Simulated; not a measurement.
CH3N, SMILES `[CH]N` (lower singlet) (charge 0, multiplicity 1). This singlet lies 1.55 eV below the relaxed triplet at the level composite: frozen-core CCSD(T) with HF/cc-pVQZ and the correlation energy extrapolated as X^-3 from cc-pVTZ and cc-pVQZ, plus CCSDT(Q) minus CCSD(T) in cc-pVDZ // PBE0-D3(BJ)/def2-TZVP.

Z-matrix (Å, degrees):
```
N
C 1 1.3020
H 1 1.0117 2 119.52
H 1 1.0187 3 114.01 2 -180.00
H 2 1.1079 1 106.30 3 180.00
```
Charge 0, multiplicity 1.

Give the natural occupations of the active orbitals, the CASSCF energy and the corrected energy for the program with frozen-core fic-MRCISD+Q@CASSCF(12e,11o)/cc-pVTZ // PBE0-D3(BJ)/def2-TZVP.


| Item | Result |
|---|---|
| natural occupations | 2.00, 1.98, 1.98, 1.98, 1.98, 1.96, 0.04, 0.02, 0.02, 0.02, 0.02 |
| CASSCF energy | -94.1548 Ha |
| corrected energy | -94.4123 Ha |
| weight of the reference | 0.935 |
